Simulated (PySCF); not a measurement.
NaH, SMILES [NaH]. Coordinates come from a B3LYP-D3(BJ)/def2-TZVPD optimisation.

All values below come from B3LYP-D3(BJ)/def2-TZVPD (PySCF).

Harmonic wavenumbers (cm⁻¹): 1181. Rotational constants (GHz): 149.2 (linear); symmetry number 1.

Task: Work out the zero-point energy and the ideal-gas rigid-rotor harmonic-oscillator thermochemistry at 298.15 K and 1 atm.

Result: ZPE = ½ Σ hcν = ½ × 1181 cm⁻¹ = 1.69 kcal/mol. H − E(el) = 3.77 kcal/mol. Entropy in cal/(mol K): translation 35.46, rotation 9.40, vibration 0.04, total 44.91. G − E(el) = -9.62 kcal/mol. Cp = 7.17 cal/(mol K).
